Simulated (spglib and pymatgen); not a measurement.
Film: SmCdIn, P-3m1 (No. 164), a = b = 4.8671 Å, c = 7.6424 Å, α = β = 90.00°, γ = 120.00°.

Substrate: Pt, Fm-3m (No. 225), a = b = c = 3.9432 Å, α = β = γ = 90.00°; face (110).

**Question.** How well do low-index faces of SmCdIn match Pt (110)? Give a small common cell within about 3 % in length and 1 % in angle.

**Answer.** This is not unique; one that fits is lattice matching after Zur and McGill, cells up to 250 Å², about 3 % in length and 1 % in angle, strain as put on the film; geometry alone, chemistry at the interface ignored.

| film face | film meshes | substrate meshes | area (Å²) | side 1 (Å) | side 2 (Å) | angle (°) | strain 1 (%) | strain 2 (%) |
|---|---|---|---|---|---|---|---|---|
| (001) | 8 | 15 | 164.9 | 4.83 | 34.15 | 90.0 | -0.8 | +1.3 |
| (100) | 6 | 21 | 230.9 | 9.25 | 25.09 | 84.2 | +2.1 | +1.4 |
| (110) | none | – | – | – | – | – | – | – |
| (012) | 3 | 15 | 164.9 | 4.83 | 34.15 | 90.0 | -0.8 | +0.0 |

Pt: Structure: Materials Project mp-126, relaxed with DFT.

Structure: Materials Project mp-1219107, relaxed with DFT. (spglib and pymatgen; tolerance 0.01 Å.)
